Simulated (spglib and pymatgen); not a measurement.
Space group C2 (No. 5); a = 11.142 Å, b = 10.967 Å, c = 6.932 Å, α = 90.00°, β = 113.98°, γ = 90.00°

| atom | site | symmetry | x | y | z |
|---|---|---|---|---|---|
| La | 4c | 1 | 0.0730 | 0.7485 | 0.2872 |
| La | 4c | 1 | 0.0780 | 0.2439 | 0.2812 |
| La | 4c | 1 | 0.1818 | 0.4981 | 0.7233 |
| La | 4c | 1 | 0.3191 | 0.4885 | 0.2916 |
| Ni | 2a | 2 | 0.0000 | 0.9991 | 0.0000 |
| Ni | 2a | 2 | 0.0000 | 0.4963 | 0.0000 |
| Ni | 4c | 1 | 0.2523 | 0.7439 | 0.0081 |
| O | 4c | 1 | 0.3787 | 0.3683 | 0.0226 |
| O | 4c | 1 | 0.3033 | 0.2171 | 0.3381 |
| O | 4c | 1 | 0.0858 | 0.4964 | 0.3422 |
| O | 4c | 1 | 0.1749 | 0.2563 | 0.6477 |
| O | 4c | 1 | 0.3768 | 0.1236 | 0.0097 |
| O | 4c | 1 | 0.3835 | 0.6201 | 0.0548 |
| O | 2b | 2 | 0.5000 | 0.3726 | 0.5000 |
| O | 4c | 1 | 0.1290 | 0.3685 | 0.0075 |
| O | 4c | 1 | 0.1210 | 0.0159 | 0.3286 |

Task: Which reflections appear in the electron diffraction pattern down [210]?

Result: one of each Friedel pair, out to 0.69 1/Å (kinematic intensities, thin crystal, no double diffraction; above 0.5 % of the strongest):

| hkl | g (1/Å) | d (Å) | I (%) |
|---|---|---|---|
| 001 | 0.158 | 6.334 | 0.6 |
| 002 | 0.316 | 3.167 | 43 |
| 2 -4 -1 | 0.414 | 2.416 | 1.6 |
| 2 -4 0 | 0.414 | 2.414 | 1.1 |
| 003 | 0.474 | 2.111 | 100 |
| 004 | 0.632 | 1.584 | 35 |
| 2 -4 -4 | 0.685 | 1.459 | 0.7 |

Structure: Materials Project mp-556203, relaxed with DFT. (spglib and pymatgen; tolerance 0.01 Å.)
